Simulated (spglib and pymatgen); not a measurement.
Space group Pnma (No. 62); a = 10.356 Å, b = 7.968 Å, c = 14.168 Å, α = β = γ = 90.00°

```tsv
atom	site	symmetry	x	y	z
Cs	4c	.m.	0.1183	0.2500	0.5784
Cs	4c	.m.	0.4817	0.2500	0.3267
Cd	4c	.m.	0.2219	0.2500	0.9246
Br	4c	.m.	0.0273	0.7500	0.0913
Br	4c	.m.	0.3193	0.2500	0.0957
Br	8d	1	0.1741	0.0131	0.3468
```

Question: Treat the ions as point charges Cs +1, Cd +2, Br -1: what are the Madelung potentials and the lattice sum per formula unit?

Answer: Ewald energy -37.29 eV per Cs2CdBr4 (-3598 kJ/mol). Potentials: Cs (4c at 0.118, 0.250, 0.578) -6.49 V, Cs (4c at 0.482, 0.250, 0.327) -7.35 V, Cd (4c) -14.60 V, Br (4c at 0.027, 0.750, 0.091) 8.45 V, Br (4c at 0.319, 0.250, 0.096) 7.76 V, Br (8d) 7.66 V (zero of potential: the cell average). This is the point-charge term alone, without repulsion, polarisation or covalency.

Coordinates from mp-1192554 of the Materials Project (computed, not measured). (spglib and pymatgen; tolerance 0.01 Å.)
